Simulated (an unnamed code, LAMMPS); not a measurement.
# Amorphous 52In2O3-48Li2O (mol %) (125 atoms): geometry optimisation, part 2 of 2

How does amorphous 52In2O3-48Li2O (mol %) (125 atoms) relax, and what do bonds, charges and levels look like afterwards?

unnamed code; Kohn-Sham DFT, RPBE, PAW (set soft_2), plane waves.

The cell: 32 In, 30 Li and 63 O. The quench rate of 30 K/ps is many orders above laboratory rates. The network of bonds at the start is that of the classical potential that made the cell. Sampling is at Γ alone, for a cell whose shortest periodic width is 11 Å.

So far. Step 4 (Relaxation): The relaxation changed the energy by -36.0 meV/atom, and atoms moved by 0.22 Å r.m.s., 1.2 Å at most.

**6. Single point at the relaxed geometry**

The electronic structure is read at the final geometry, in a run of its own.

The input, input.yaml:

```yaml
crystal:
  lattice:
    - [11.32023, 0.0, 0.0]
    - [0.0, 11.32023, 0.0]
    - [0.0, 0.0, 11.32023]
  atoms:
    - { symbol: In, position: [0.39149, 0.68292, 0.34043] }
    - { symbol: In, position: [0.31229, 0.36089, 0.80184] }
    - { symbol: In, position: [0.82816, 0.41106, 0.26367] }
    - { symbol: In, position: [0.54814, 0.45034, 0.6542] }
    - { symbol: In, position: [0.4691, 0.87684, 0.13671] }
    - { symbol: In, position: [0.94169, 0.71887, 0.251] }
    - { symbol: In, position: [0.97064, 0.62615, 0.56663] }
    - { symbol: In, position: [0.04325, 0.33855, 0.55446] }
    - { symbol: In, position: [0.25132, 0.6041, 0.64373] }
    - { symbol: In, position: [0.99419, 0.41881, 0.06681] }
    - { symbol: In, position: [0.45627, 0.8978, 0.82185] }
    - { symbol: In, position: [0.18704, 0.00596, 0.90037] }
    - { symbol: In, position: [0.83424, 0.06281, 0.6987] }
    - { symbol: In, position: [0.97138, 0.91925, 0.43957] }
    - { symbol: In, position: [0.40538, 0.14514, 0.03834] }
    - { symbol: In, position: [0.17489, 0.64684, 0.97165] }
    - { symbol: In, position: [0.9952, 0.11623, 0.23253] }
    - { symbol: In, position: [0.67058, 0.09818, 0.2196] }
    - { symbol: In, position: [0.61518, 0.41061, 0.99619] }
    - { symbol: In, position: [0.70704, 0.75946, 0.66653] }
    - { symbol: In, position: [0.47087, 0.63035, 0.8936] }
    - { symbol: In, position: [0.6705, 0.69187, 0.40706] }
    - { symbol: In, position: [0.77508, 0.21024, 0.46963] }
    - { symbol: In, position: [0.97014, 0.83645, 0.78428] }
    - { symbol: In, position: [0.7178, 0.80557, 0.95183] }
    - { symbol: In, position: [0.92943, 0.09372, 0.95404] }
    - { symbol: In, position: [0.3591, 0.15523, 0.33357] }
    - { symbol: In, position: [0.34912, 0.46676, 0.11887] }
    - { symbol: In, position: [0.57026, 0.42575, 0.36859] }
    - { symbol: In, position: [0.60343, 0.20196, 0.78652] }
    - { symbol: In, position: [0.03961, 0.44913, 0.81157] }
    - { symbol: In, position: [0.17685, 0.91176, 0.1712] }
    [... 87 atom lines left out ...]
    - { symbol: O, position: [0.99887, 0.28947, 0.91904] }
    - { symbol: O, position: [0.27515, 0.19768, 0.90588] }
    - { symbol: O, position: [0.37125, 0.73124, 0.7599] }
    - { symbol: O, position: [0.66804, 0.12447, 0.62554] }
    - { symbol: O, position: [0.2987, 0.97519, 0.75242] }
    - { symbol: O, position: [0.90589, 0.22304, 0.6381] }
kpoints:
  mp_grid: { grid: [1, 1, 1] }
hamiltonian:
  xc: rpbe
scf:
  occupations: { method: fermi_dirac, width: 0.05 }
output:
  forces: true
  stress: true
  populations: true
  dos:
    method: { smearing: { sigma: 0.15 } }
    de: 0.1
    projected: { site_lists: { In: [In], Li: [Li], O: [O] } }
  eigenvalues: true
  write_density: true
  write_potential: true
  volumetric_format: npy
```

Launch:

```
$ dft run input.yaml --threads 4 --pin off --max-ram 8192MiB --backend cpu --events-out ev --progress --plain --runs-dir out
```

Elapsed: 57 s, on 4 threads of Arm Neoverse V1, shared host; peak memory 2.4 GiB; 3.7 min of CPU time.

Numbers from this run:

| Property | Result |
| --- | --- |
| free energy | -221459.5568 eV |
| free energy per atom | -1771.6765 eV/atom |
| SCF cycles | 11 |
| pressure | 4.981 GPa |
| r.m.s. force component | 0.00503 eV/Å |
| longest force | 0.01803 eV/Å |
| Fermi energy | 7.982 eV |
| gap (highest filled to lowest empty level) | 1.127 eV |
| spilling of the projection | 0.004601 |

Löwdin charges by element and coordination (they lack the spilled electrons, 0.033 e an atom on average):

```csv
element,coordination,atoms,mean charge (e),spread,least,most
In,all,32,1.07,0.0383,0.944,1.15
In,5,6,1.08,0.0151,1.06,1.11
In,6,24,1.07,0.0425,0.944,1.15
In,7,2,1.08,0.0254,1.06,1.11
Li,all,30,0.802,0.0088,0.784,0.821
Li,3,6,0.799,0.0073,0.79,0.811
Li,4,21,0.802,0.0094,0.784,0.821
Li,5,3,0.807,0.0028,0.804,0.811
O,all,63,-0.862,0.0756,-1.10,-0.724
O,3,1,-0.76,0,-0.76,-0.76
O,4,17,-0.807,0.052,-0.931,-0.724
O,5,37,-0.873,0.0682,-1.10,-0.756
O,6,7,-0.931,0.0439,-0.998,-0.869
O,7,1,-1.03,0,-1.03,-1.03
```

Density of states as counts of states in windows of 1 eV (from the Fermi level), total and the larger projections:

```csv
from (eV),to (eV),total,O p,In p,In s
-10,-7,0.0,0.0,0.0,0.0
-7,-6,7.7,4.6,0.3,2.5
-6,-5,37.3,22.8,2.0,10.3
-5,-4,34.0,23.2,4.4,4.2
-4,-3,64.4,50.6,8.9,1.2
-3,-2,86.2,75.0,5.8,0.6
-2,-1,120.2,113.1,2.2,0.4
-1,0,28.1,26.9,0.2,0.1
0,1,2.0,0.3,0.0,0.6
1,2,0.0,0.0,0.0,0.0
2,3,9.3,3.3,1.2,2.7
3,4,19.1,6.2,2.8,7.1
4,5,23.8,7.2,3.4,10.2
```

Between -26 and -10 eV lie 446 more states.

The stored curve holds about 824 of the 884 electrons; the rest, give or take the few that broadening carries across the Fermi level, lie in deeper levels below its range.

The levels nearest the highest filled one (over half full), pooled over k-points and spins:

```csv
level less the highest filled one (eV),occupation
-0.322,2
-0.287,2
-0.271,2
-0.252,2
-0.166,2
0,2
1.13,0
3.08,0
3.27,0
3.33,0
3.34,0
3.47,0
```

Electrostatic potential energy in the ab plane at fractional z = 0.414, with atoms of In and Li and O within 0.2 Å of it. With pseudopotentials it is smooth inside the atoms' cores, unlike the true potential.

Ten even steps from '_' (-31 eV) to '@' (12 eV), each cell a mean:
```
::**%%@@@@@@@@##==--**@@@@@@%%++....++%%@@@@%%##%%%%@@@@%%++::..
__--##@@@@@@@@**::..++%%@@@@%%**----**@@@@%%**==++%%@@%%**::____
..==%%@@@@@@@@%%****##@@@@@@@@%%%%%%@@@@@@@@##**##%%@@@@##--____
++##@@@@@@@@@@@@@@@@@@@@@@@@@@@@@@@@@@@@@@@@@@@@@@%%%%@@%%##++==
####@@@@@@@@@@@@@@@@@@@@@@@@@@@@@@@@@@@@%%%%%%@@@@%%%%@@@@@@%%%%
..__--%%@@@@@@@@@@@@@@%%%%%%%%@@@@@@@@##==----**%%@@@@@@@@@@@@##
____::%%@@@@@@@@@@@@%%**++++##%%@@@@%%==______::**@@@@@@@@@@@@**
**++##@@##****%%@@@@%%++--==**%%@@@@##--______..**%%@@@@@@@@@@@@
@@@@@@%%==..--**@@@@%%##****##%%####%%**::....==##@@@@@@@@@@@@@@
@@@@@@%%++--==##@@@@@@%%%%%%%%++::--%%%%######%%@@@@@@@@@@@@@@@@
@@@@@@@@@@%%%%@@@@@@@@@@@@@@@@##++**%%@@@@@@@@@@@@@@@@@@@@@@@@@@
@@@@@@@@@@@@@@@@@@@@@@@@@@@@@@@@%%######%%@@@@@@@@@@@@@@@@@@@@@@
@@@@@@@@@@@@@@@@##**##%%@@@@@@%%**--::--**%%@@@@@@@@@@@@@@@@@@@@
@@%%%%@@@@@@@@##--..--##@@@@@@%%==..__..==##@@@@@@@@@@@@####@@@@
@@%%%%@@@@@@@@%%++--++%%@@@@%%%%**::..::++%%@@@@@@@@@@==____++@@
@@@@@@@@@@####@@%%%%%%@@##::::++%%##**##%%@@@@@@@@@@@@++__..++@@
@@@@@@@@++____++@@@@@@@@==____--%%@@@@@@@@@@@@%%%%%%%%@@%%%%@@@@
@@@@@@@@++....++@@@@@@@@##----##@@@@@@@@@@@@%%**====**%%@@@@@@@@
@@@@@@@@@@##%%@@@@@@%%%%%%%%@@@@@@@@@@@@@@@@##--....--##@@@@@@@@
@@@@@@%%##%%@@@@@@%%**++**##%%@@@@@@@@@@@@@@%%++::::==##@@%%%%@@
@@@@##==--**%%@@@@%%**++**##%%@@@@@@@@@@@@@@%%%%****##%%**....++
@@@@##====**%%@@@@@@%%####%%@@@@@@@@@@@@++::--%%@@@@@@@@==____::
@@@@@@%%%%@@@@@@@@@@@@@@%%%%@@@@@@@@@@%%..____##@@@@@@@@%%====##
##%%@@@@@@@@@@@@%%%%@@@@@@@@@@%%****%%@@**--++@@@@@@@@@@@@%%####
```
Columns run along a (11.3 Å; values clipped at the 3rd and 97th percentile), rows up along b (11.3 Å). Atoms in or near the plane, at fractional coordinates: In at (0.67, 0.69), Li at (0.17, 0.63), Li at (0.29, 0.42), Li at (0.28, 0.94), Li at (0.52, 0.96), O at (0.43, 0.31), O at (0.93, 0.10), O at (0.18, 0.28), O at (0.03, 0.73), O at (0.67, 0.06).

Valence density in the ab plane at fractional z = 0.414, with atoms of In and Li and O within 0.2 Å of it. It is the smooth field of the valence electrons, not physical close to the nuclei.

Values in units of 1e0 e/Å³, 13 rows by 16 columns, each cell a mean:
```
1.8 0.2 0.2 0.3 3.5 0.5 0.1 0.4 4.1 0.3 0.2 0.5 0.3 0.1 0.8 4.4
1.5 0.2 0.1 0.1 0.6 0.1 0.0 0.0 0.1 0.1 0.1 0.3 0.4 0.3 0.7 3.5
1.5 0.6 0.1 0.0 0.1 0.1 0.1 0.0 0.1 0.2 0.3 0.3 0.6 0.5 0.2 0.4
4.8 2.0 0.1 0.1 0.3 0.4 0.6 0.2 0.1 0.6 5.3 3.7 0.3 0.1 0.1 0.7
0.5 0.3 2.8 1.4 0.1 0.3 0.6 0.6 0.9 0.6 3.6 2.6 0.2 0.0 0.0 0.2
0.0 0.1 0.6 0.3 0.1 0.1 0.1 0.8 2.0 0.5 0.2 0.2 0.1 0.0 0.0 0.0
0.0 0.1 0.1 0.1 0.2 0.1 0.0 0.2 0.7 1.0 0.2 0.1 0.1 0.1 0.1 0.1
0.1 0.1 0.1 0.1 3.3 1.2 0.2 0.3 1.5 3.0 0.5 0.1 0.1 0.7 2.4 0.7
0.1 0.2 1.5 1.4 0.2 0.3 2.7 3.0 0.5 0.4 0.2 0.1 0.1 0.9 3.3 0.9
0.1 0.3 2.8 2.7 0.3 0.2 1.8 2.1 0.2 0.0 0.1 0.4 1.1 0.5 0.2 0.1
0.1 0.2 0.4 0.2 0.1 0.4 0.4 0.2 0.0 0.0 0.1 0.5 1.8 0.7 0.6 0.6
0.4 0.9 1.5 0.1 0.1 0.4 0.6 0.2 0.1 0.3 2.1 1.3 0.3 0.3 3.4 4.0
0.2 0.1 0.2 0.1 0.1 0.3 0.7 0.3 0.4 0.5 3.3 2.0 0.2 0.1 0.8 1.0
```
Columns run along a (11.3 Å), rows up along b (11.3 Å). Atoms in or near the plane, at fractional coordinates: In at (0.67, 0.69), Li at (0.17, 0.63), Li at (0.29, 0.42), Li at (0.28, 0.94), Li at (0.52, 0.96), O at (0.43, 0.31), O at (0.93, 0.10), O at (0.18, 0.28), O at (0.03, 0.73), O at (0.67, 0.06).

Mean Löwdin charges: In +1.07, Li +0.80, O -0.86 e (they miss 0.46 % of the electrons, so they add up to more than the cell's charge).

The surroundings of In23, which has 7 bonded neighbours where the commonest count for In is 6, nearest first, numbered as they follow in the input and with coordinates relative to it.

```csv
atom,x,y,z,distance (Å),bonds,Löwdin charge (e)
In23,0.00,0.00,0.00,0.00,7,1.11
O76,1.77,-1.20,-0.66,2.24,4,-0.79
O99,-1.23,-1.72,-0.80,2.26,4,-0.93
O103,1.38,1.80,-0.41,2.31,5,-0.86
O68,-0.95,0.78,-1.97,2.32,5,-0.77
O77,-1.30,1.81,0.71,2.34,4,-0.84
O123,-1.21,-0.97,1.76,2.35,5,-0.86
O125,1.48,0.14,1.91,2.42,5,-0.87
Li37,0.26,2.86,0.81,2.98,4,0.81
Li55,-2.97,-0.29,0.73,3.07,4,0.79
In13,0.67,-1.67,2.59,3.16,5,1.09
Li47,-0.49,-3.26,-0.17,3.30,4,0.80
In3,0.60,2.27,-2.33,3.31,6,1.10
In18,-1.18,-1.27,-2.83,3.32,6,1.03
Li33,0.54,1.42,3.02,3.38,3,0.80
In8,3.04,1.45,0.96,3.50,6,1.03
In29,-2.32,2.44,-1.14,3.55,6,1.08
```

The column of bonds counts only the pairs O-In within 2.77 Å, O-Li within 2.48 Å; other neighbours, such as metal atoms beside each other in a compound, aren't counted, and periodic images can show an atom twice.

**7. What came out**

- energy change in the relaxation: -35.98 meV/atom
- r.m.s. displacement: 0.22 Å
- largest displacement: 1.189 Å
- free energy per atom: -1771.6765 eV/atom
- pressure: 4.981 GPa
- r.m.s. force component: 0.00503 eV/Å
- gap (highest filled to lowest empty level): 1.127 eV
- wall time of the 3 DFT runs: 8.5 min

Relaxation lowers the energy by 36.0 meV/atom and moves atoms by 0.22 Å r.m.s.; the r.m.s. force component goes from 0.44 to 0.0050 eV/Å, the pressure goes from 7.3 to 5.0 GPa, and the gap from 1.18 to 1.13 eV. By the final cutoffs 9 of 309 bonded pairs parted and 5 joined. First to last step the energy falls by 4.497 eV; the largest move, 1.19 Å, is that of Li48. The O-Li bonds change most in mean length: from 2.109 Å (spread 0.127) to 2.026 Å (spread 0.124), and their number from 121 to 117. By these cutoffs 75 % of In atoms have 6, 70 % of Li atoms have 4 and 59 % of O atoms have 5 bonded neighbours. Between filled and empty levels lie 1.13 eV (at Γ alone); a semilocal functional tends to put such gaps too low. In a disordered cell it changes from sample to sample, and tail or defect levels can set it.

What to keep in mind: The starting topology of bonds comes from the classical model; in DFT 9 of its 309 bonded pairs passed out of the cutoffs and 5 came within them. The pressure of 5.0 GPa means that a free cell would grow at this level.

[Logs are printed without paths, hosts, clocks, repeated set-up lines and the standing remarks that a program may print on its own settings, such as how far it seeks lower states.]

[Hosts, paths, dates, database ids (printed as entryN), source tags and the programs' standing remarks are cut or masked in the printed files.]
